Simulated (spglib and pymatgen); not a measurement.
```yaml
crystal:
  lattice:
    - [6.57836, -2.05139, 0.00000]
    - [6.57836, 2.05139, 0.00000]
    - [-3.73479, 0.00000, 6.00329]
  atoms:
    - { symbol: Cr, position: [0.00000, 0.00000, 0.00000] }
    - { symbol: Te, position: [0.36782, 0.36782, 0.03485] }
    - { symbol: Te, position: [0.63218, 0.63218, 0.96515] }
    - { symbol: Te, position: [0.12948, 0.12948, 0.46600] }
    - { symbol: Te, position: [0.87052, 0.87052, 0.53400] }
    - { symbol: Rh, position: [0.25330, 0.25330, 0.26268] }
    - { symbol: Rh, position: [0.74670, 0.74670, 0.73732] }
```

Problem. Compute the reciprocal basis b1, b2, b3 (a_i·b_j = 2π δ_ij).

Solution. rows in 1/Å:
```
 0.4776  -1.5314   0.2971
 0.4776   1.5314   0.2971
 0.0000   0.0000   1.0466
```

Zone volume 1.531 Å⁻³.

Problem. How many irreducible k-points remain of a Γ-centred 6×6×4 mesh, with time reversal?

Solution. 47 of 144.

Coordinates from mp-1077939 of the Materials Project (computed, not measured). By spglib and pymatgen, symprec 0.01 Å.
